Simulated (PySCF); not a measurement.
Exercise with solution: dipole moment from atomic charges

Be(OMe)(SeH) (CH4BeOSe), SMILES [Be]([SeH])[O]C. Atoms are numbered in the order given.

```xyz
8

Be    -0.4476    -0.2283    -0.3486
O     -1.4678    -0.7312    -1.1454
C     -2.5032    -1.1966    -1.9346
H     -3.2743    -0.4185    -2.0791
H     -2.1347    -1.4997    -2.9310
H     -2.9884    -2.0746    -1.4718
Se     1.0732     0.5277     0.7832
H      0.4587    -0.0053     2.0171
```

Geometry: B3LYP-D3(BJ)/def2-SVP. Other conformers were not sampled.

Charges (e) from ωB97X/def2-TZVPD in PySCF:

```
atom  ESP fit     IAO
----  -------  ------
Be1     0.379   1.495
O2     -0.153  -1.079
C3     -0.495  -0.166
H4      0.166   0.132
H5      0.175   0.133
H6      0.156   0.132
Se7    -0.335  -0.696
H8      0.107   0.050
```

The dipole moment of the full density is 2.15 D.

### Question
What dipole moment does each set of point charges give, and which comes closer to that of the density?

### Answer

μ = Σ q r, and 1 e Å = 4.8032 D.
ESP fit: Σ q r = (-0.400, -0.215, -0.133) e Å, |μ| = 2.27 D.
IAO: Σ q r = (-0.504, -0.250, -0.267) e Å, |μ| = 2.99 D.
ESP fit comes closer in size. Point charges leave out the atoms' own dipoles (lone pairs, polarised bonds); fits to the potential absorb them, partitions of the density don't.
